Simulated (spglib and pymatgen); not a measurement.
```cif
data_Al2Mn2Nd6S14
_chemical_formula_sum 'Nd6 Mn2 Al2 S14'
_space_group_name_H-M_alt 'P63'
_space_group_IT_number 173
_space_group_name_Hall 'P 6c'
_cell_length_a 10.00315
_cell_length_b 10.00315
_cell_length_c 6.11143
_cell_angle_alpha 90.000
_cell_angle_beta 90.000
_cell_angle_gamma 120.000
loop_
_atom_site_label
_atom_site_type_symbol
_atom_site_symmetry_multiplicity
_atom_site_Wyckoff_symbol
_atom_site_fract_x
_atom_site_fract_y
_atom_site_fract_z
_atom_site_occupancy
Nd1 Nd 6 c 0.14656 0.37672 0.24128 1
Mn1 Mn 2 a 0.00000 0.00000 0.02091 1
Al1 Al 2 b 0.66667 0.33333 0.16296 1
S1 S 2 b 0.33333 0.66667 0.02822 1
S2 S 6 c 0.23944 0.14418 0.29466 1
S3 S 6 c 0.52085 0.09765 0.01476 1
```

Q: Compute the powder pattern for Co Kα radiation (λ = 1.79026 Å).

A: Simulated powder pattern, Co Kα, λ = 1.79026 Å (kinematic, ideal powder, no thermal factors, no anomalous dispersion; the 30 strongest lines at most, above 1 %, up to 2θ = 90°):

```csv
2θ (°),I/Imax (%),hkl
11.86,10,(1 0 -1 0)
20.65,48,(1 0 -1 1)
23.85,14,(2 0 -2 0)
26.74,28,(1 1 -2 1)
29.35,100,(2 0 -2 1)
31.73,42,(1 2 -3 0)+(2 1 -3 0)
34.07,18,(0002)
36.14,14,(1 2 -3 1)+(2 1 -3 1)
40.10,45,(3 0 -3 1)
40.15,25,(1 1 -2 2)
41.95,38,(2 2 -4 0)
42.02,48,(2 0 -2 2)
43.75,20,(1 3 -4 0)+(3 1 -4 0)
47.20,36,(3 1 -4 1)+(1 3 -4 1)
47.24,34,(1 2 -3 2)+(2 1 -3 2)
50.49,8.1,(3 0 -3 2)
55.10,8.4,(2 2 -4 2)
56.52,9.8,(4 1 -5 0)+(1 4 -5 0)
56.54,18,(3 2 -5 1)+(2 3 -5 1)
56.58,15,(3 1 -4 2)+(1 3 -4 2)
58.10,21,(2 0 -2 3)
59.42,28,(1 4 -5 1)+(4 1 -5 1)
70.35,12,(3 1 -4 3)+(1 3 -4 3)
77.88,8.3,(3 4 -7 0)+(4 3 -7 0)
77.99,8.8,(3 2 -5 3)+(2 3 -5 3)
80.42,13,(5 1 -6 2)+(1 5 -6 2)
80.48,11,(1 4 -5 3)+(4 1 -5 3)
80.56,8.7,(1 2 -3 4)+(2 1 -3 4)
87.77,17,(1 6 -7 1)+(6 1 -7 1)
87.81,12,(3 4 -7 2)+(4 3 -7 2)
```

Structure: Materials Project mp-864652, relaxed with DFT. Worked out with spglib and pymatgen to 0.01 Å.
